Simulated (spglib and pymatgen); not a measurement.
Space group P6₃/mcm (No. 193); a = b = 7.921 Å, c = 5.614 Å, α = β = 90.00°, γ = 120.00°

| atom | site | symmetry | x | y | z |
|---|---|---|---|---|---|
| Zr | 6g | m2m | 0.2336 | 0.2336 | 0.2500 |
| Zr | 4d | 3.2 | 0.3333 | 0.6667 | 0.0000 |
| Si | 6g | m2m | 0.5946 | 0.5946 | 0.2500 |
| N | 2b | -3.m | 0.0000 | 0.0000 | 0.0000 |

Question: How many optical modes are there at Γ, of which symmetry, and which show in IR and Raman spectra?

Answer: Point group 6/mmm, 18 atoms in the primitive cell, 54 modes. Γ = 2A1g + 3A2g + B1g + 2B2g + 3E1g + 5E2g + 4A2u + 4B1u + 2B2u + 6E1u + 4E2u. Acoustic: A2u + E1u. IR active: 3A2u + 5E1u. Raman active: 2A1g + 3E1g + 5E2g. Silent: 3A2g + B1g + 2B2g + 4B1u + 2B2u + 4E2u. (Labels as in phonopy's character tables, standard setting.)

Question: Which tensor components does the point group allow?

Answer: 
```
Property                                                                                Value
------------------------  -------------------------------------------------------------------
Point group                                                                             6/mmm
Centre of inversion                                                                       yes
Chiral (Sohncke) group                                                                     no
Spontaneous polarisation                                                            forbidden
Dielectric tensor                                       2 independent; non-zero ε11, ε22, ε33
Piezoelectric tensor                                                                 all zero
Elastic tensor            5 independent; non-zero C11, C12, C13, C22, C23, C33, C44, C55, C66
```

(Cartesian frame: a along x, b in the xy plane; Voigt indices.)

The structure is the DFT-relaxed one (GGA, GGA+U or r2SCAN) of Materials Project entry mp-1207408. Analysis: spglib and pymatgen, 0.01 Å.
